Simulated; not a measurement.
Molecule: sum formula MoOH (charge 0, sextet). The spin state was set by rule; other spins were not relaxed. 
Structure (B3LYP-D3(BJ)/def2-TZVP minimum search):
```
O
H 1 0.9646
Mo 1 1.9303 2 119.72
```
Charge 0, spin multiplicity 6.

Quantity: vertical ionisation energy (to the quintet state of charge +1; each state is the SCF solution reached for its spin), in eV. Correlated levels leave the core frozen unless marked. UHF or UKS for open shells. Spin-orbit coupling is left out. The frozen core is the preceding noble-gas configuration, with the filled d and f shells of earlier blocks. In def2 rows, elements after Kr have scalar-relativistic effective core potentials. Basis-set limits of correlation are two-point, X^-3; Hartree-Fock from the larger set.

```json
[
 {"level": "HF/def2-SVPD", "program": "unnamed code", "vertical ionisation energy (eV)": "7.01"},
 {"level": "PBE/def2-TZVPD", "program": "unnamed code", "vertical ionisation energy (eV)": "7.64"}
]
```

Q: Estimate the value at CCSD(T)/CBS(def2-TZVPPD,def2-QZVPPD) as computed with an electronic-structure code.

A: 7.54 eV, so PBE/def2-TZVPD differs from it by 0.10 eV.
